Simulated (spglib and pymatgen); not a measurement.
```cif
data_Cr4Cs4Cu4F24
_chemical_formula_sum 'Cs4 Cr4 Cu4 F24'
_space_group_name_H-M_alt 'Imma'
_space_group_IT_number 74
_space_group_name_Hall '-I 2b 2'
_cell_length_a 7.31165
_cell_length_b 7.43080
_cell_length_c 10.63547
_cell_angle_alpha 90.000
_cell_angle_beta 90.000
_cell_angle_gamma 90.000
loop_
_space_group_symop_operation_xyz
  'x, y, z'
  '-x, -y, -z'
  '-x, -y+1/2, z'
  'x, y+1/2, -z'
  'x, -y, -z'
  '-x, y, z'
  '-x, y+1/2, -z'
  'x, -y+1/2, z'
  'x+1/2, y+1/2, z+1/2'
  '-x+1/2, -y+1/2, -z+1/2'
  '-x+1/2, -y, z+1/2'
  'x+1/2, y, -z+1/2'
  'x+1/2, -y+1/2, -z+1/2'
  '-x+1/2, y+1/2, z+1/2'
  '-x+1/2, y, -z+1/2'
  'x+1/2, -y, z+1/2'
loop_
_atom_site_label
_atom_site_type_symbol
_atom_site_symmetry_multiplicity
_atom_site_Wyckoff_symbol
_atom_site_fract_x
_atom_site_fract_y
_atom_site_fract_z
_atom_site_occupancy
Cs1 Cs 4 e 0.00000 0.75000 0.12197 1
Cr1 Cr 4 b 0.00000 0.00000 0.50000 1
Cu1 Cu 4 c 0.25000 0.25000 0.25000 1
F1 F 4 e 0.00000 0.25000 0.56230 1
F2 F 4 e 0.00000 0.25000 0.18269 1
F3 F 16 j 0.30841 0.04841 0.12132 1
```

**Question.** Which lines does a powder of this crystal give with Fe Kα radiation (λ = 1.93735 Å)?

**Answer.** Simulated powder pattern, Fe Kα, λ = 1.93735 Å (kinematic, ideal powder, no thermal factors, no anomalous dispersion; the 30 strongest lines at most, above 1 %, up to 2θ = 90°):

```csv
2θ (°),d (Å),I/Imax (%),hkl
30.17,3.722,71,(112)
30.23,3.715,21,(020)
30.73,3.656,13,(200)
35.24,3.200,61,(013)
35.36,3.190,45,(103)
35.67,3.162,95,(121)
36.00,3.135,100,(211)
37.09,3.046,26,(022)
37.51,3.013,28,(202)
43.64,2.606,10,(220)
47.19,2.420,10,(123)
47.45,2.408,7.5,(213)
53.65,2.146,8.1,(132)
54.29,2.123,8.1,(312)
56.99,2.030,29,(033)
57.51,2.014,15,(231)
57.67,2.008,22,(303)
57.89,2.001,9.5,(321)
62.73,1.861,70,(224)
62.86,1.858,19,(040)
64.00,1.828,16,(400)
70.51,1.678,14,(116)
71.83,1.651,13,(332)
72.40,1.640,8.2,(420)
74.23,1.605,12,(143)
74.38,1.603,7.8,(305)
75.22,1.587,16,(413)
75.56,1.581,7.2,(242)
89.08,1.381,7.6,(127)
89.28,1.379,12,(217)
```

Coordinates from mp-1228892 of the Materials Project (computed, not measured). (spglib and pymatgen; tolerance 0.01 Å.)
